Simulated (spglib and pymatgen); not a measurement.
Space group P2₁/m (No. 11); a = 6.661 Å, b = 8.487 Å, c = 7.184 Å, α = γ = 90.00°, β = 108.35°

```
atom  site  symmetry       x       y       z
----  ----  --------  ------  ------  ------
P       4f         1  0.2515  0.0751  0.1347
P       2e         m  0.6385  0.2500  0.3592
P       2e         m  0.2604  0.2500  0.4957
O       2e         m  0.1812  0.2500  0.0298
O       4f         1  0.1887  0.0992  0.3398
O       4f         1  0.5135  0.0993  0.2224
O       2e         m  0.5212  0.2500  0.5326
```

Q: Expand the sites to the full conventional cell.

A: 20 atoms, in fractional coordinates:

```tsv
atom	x	y	z
P	0.2515	0.0751	0.1347
P	0.2515	0.4249	0.1347
P	0.7485	0.5751	0.8653
P	0.7485	0.9249	0.8653
P	0.3615	0.7500	0.6408
P	0.6385	0.2500	0.3592
P	0.2604	0.2500	0.4957
P	0.7396	0.7500	0.5043
O	0.1812	0.2500	0.0298
O	0.8188	0.7500	0.9702
O	0.1887	0.0992	0.3398
O	0.1887	0.4008	0.3398
O	0.8113	0.5992	0.6602
O	0.8113	0.9008	0.6602
O	0.4865	0.5993	0.7776
O	0.4865	0.9007	0.7776
O	0.5135	0.0993	0.2224
O	0.5135	0.4007	0.2224
O	0.4788	0.7500	0.4674
O	0.5212	0.2500	0.5326
```

The structure is the DFT-relaxed one (GGA, GGA+U or r2SCAN) of Materials Project entry mp-368. (spglib and pymatgen; tolerance 0.01 Å.)
